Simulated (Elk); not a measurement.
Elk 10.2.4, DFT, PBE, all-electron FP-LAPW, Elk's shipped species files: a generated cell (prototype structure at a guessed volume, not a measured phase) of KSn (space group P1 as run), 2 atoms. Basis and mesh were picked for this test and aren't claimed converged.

| Quantity | Result |
|---|---|
| cell | 4.01, 4.01, 4.01 Å; 90, 90, 90° |
| task | ground state |
| xctype | 20 |
| swidth | 0.004 Hartree |
| k mesh (ngridk) | 6×6×6 |
| maxscl | 100 |
| rgkmax | 7 (default) |
| empty states an atom (nempty) | 4 (default) |
| epspot (Hartree) | 1e-06 (default) |
| epsengy (Hartree) | 0.0001 (default) |
| k-points after symmetry | 216 |
| largest matrix size | 199 |
| valence states | 23 |

Settings of this run: mixtype = 1, beta0 = 0.01, tefvit = false; 4 threads, 1 BLAS thread.

| loop | total energy (Hartree) | RMS change in potential |
|---|---|---|
| 1 | -6783.49525529 | - |
| 2 | -6783.53486467 | 0.2824022904 |
| 3 | -6783.58766468 | 0.2738803690 |
| 4 | -6783.64596288 | 0.2628827845 |
| 5 | -6783.70014865 | 0.2497180843 |
| 6 | -6783.74012317 | 0.2347471303 |
| 7 | -6783.75663462 | 0.2183647594 |
| 8 | -6783.74243271 | 0.2009817700 |
| 9 | -6783.69308774 | 0.1830084321 |
| 10 | -6783.60741323 | 0.1648401308 |
| 11 | -6783.48741866 | 0.1468452262 |
| 12 | -6783.33787312 | 0.1293552698 |
| 13 | -6783.16556936 | 0.1126564901 |
| 14 | -6782.97843523 | 0.9698327917E-01 |
| … | … | … |
| 24 | -6781.56278242 | 0.1108437866E-01 |
| 25 | -6781.50725739 | 0.8319382416E-02 |
| 26 | -6781.46338219 | 0.6161748763E-02 |
| 27 | -6781.42925462 | 0.4502824955E-02 |
| 28 | -6781.40311385 | 0.3246145921E-02 |
| 29 | -6781.38339463 | 0.2308267487E-02 |
| 30 | -6781.36873965 | 0.1618725229E-02 |
| 31 | -6781.35801202 | 0.1119347512E-02 |
| … | … | … |
| 40 | -6781.33370114 | 0.2124351066E-04 |
| 41 | -6781.33349991 | 0.1275853121E-04 |
| 42 | -6781.33337586 | 0.7572997066E-05 |
| 43 | -6781.33330178 | 0.4448798107E-05 |
| 44 | -6781.33325740 | 0.2592865146E-05 |
| 45 | -6781.33323157 | 0.1502913716E-05 |
| 46 | -6781.33321674 | 0.8687303877E-06 |
| 47 | -6781.33320912 | - |

It converged after 47 self-consistent loops.

Q: The cycle is slow. Which setting should be changed?

A: This is not unique; one that fits is beta0 = 0.1 (16 self-consistent loops), all else kept. The other changes of this size gave: beta0 = 0.05 (default) (20). The first change moves the result by: energy 0.14 meV/atom. Counts are of single runs.
